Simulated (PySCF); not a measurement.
Gas-phase reaction: 3 WF4NH + 5 O = 3 WOF4 + 2 NO + NH3

Method: PySCF energies (xtb for GFN2) plus ideal-gas RRHO corrections (1 bar). † marks an energy on the PBE0/def2-TZVP geometry and frequencies; other levels use their own. MP2 and CCSD(T) freeze the core. Open shells (unrestricted): O (multiplicity 3, electronic degeneracy 9), NO (multiplicity 2, electronic degeneracy 4); the rest are closed-shell singlets. GFN2 has no spin-polarisation term. Spin-orbit splitting is ignored; it lowers the true energy and changes the entropy of O, NO. W: scalar-relativistic def2 core potential, no spin-orbit coupling. WF4NH: computed as isolated molecules; such fragments, hydroxides, amides, oligomers or adducts are transient or little studied in the gas. MP2 isn't extrapolated to the basis-set limit; its ΔH°(298 K) is -1888.1 kJ in def2-SVP and -1979.6 kJ in def2-TZVPP. CCSD(T) isn't extrapolated to the basis-set limit; its ΔH°(298 K) is -1738.4 kJ in def2-SVP and -1827.8 kJ in def2-TZVPP. The harmonic model lacks anharmonicity and excited electronic states, which grow with temperature; levels with a mode under 35 cm⁻¹ are left out. Soft modes under 120 cm⁻¹ make the harmonic entropy rough for WF4NH, WOF4. Warning, large T1 diagnostic: WOF4 (CCSD(T)/def2-SVP†, CCSD(T)/def2-TZVPP†).

ΔH° and ΔS° at 298 K: CCSD(T)/def2-SVP† -1738 kJ, -212 J/K; CCSD(T)/def2-TZVPP† -1828 kJ, -212 J/K; GFN2-xTB -3174 kJ, -219 J/K; HF/def2-TZVP† -890 kJ, -212 J/K; MP2/def2-SVP† -1888 kJ, -212 J/K; PBE/def2-TZVP† -2076 kJ, -212 J/K.

Q: With the heat capacities included, give log10 K (1 bar) at 800, 1400, 1800, 2000, 2500 K from CCSD(T)/def2-SVP†, CCSD(T)/def2-TZVPP†, GFN2-xTB, HF/def2-TZVP†, MP2/def2-SVP†, PBE/def2-TZVP†.

A: 
```csv
T (K),CCSD(T)/def2-SVP†,CCSD(T)/def2-TZVPP†,GFN2-xTB,HF/def2-TZVP†,MP2/def2-SVP†,PBE/def2-TZVP†
800,101.5,107.4,195.1,46.1,111.3,123.6
1400,52.0,55.4,105.4,20.4,57.6,64.6
1800,37.2,39.8,78.7,12.6,41.6,47.0
2000,32.0,34.3,69.4,9.8,35.9,40.8
2500,22.6,24.5,52.5,4.9,25.7,29.6
```
